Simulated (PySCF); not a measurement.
Gas-phase reaction: 3 CH3 → C3H4 (propyne) + 5 H

Method: PySCF energies plus ideal-gas RRHO corrections (1 bar). The comparison is the NASA 1993 polynomial table, which mixes measured and estimated data. † marks an energy on the PBE0/def2-TZVP geometry and frequencies. MP2 freezes the core. Open shells (unrestricted): CH3 (multiplicity 2), H (multiplicity 2); the rest are closed-shell singlets. MP2 isn't extrapolated to the basis-set limit.

MP2/def2-TZVPP† gives ΔH°(298 K) = 759.2 kJ.

### Question
What does PBE0/def2-QZVP† give, and where does the table lie?

### Answer
PBE0/def2-QZVP†: 833.2 kJ. Table: 833.8 kJ.
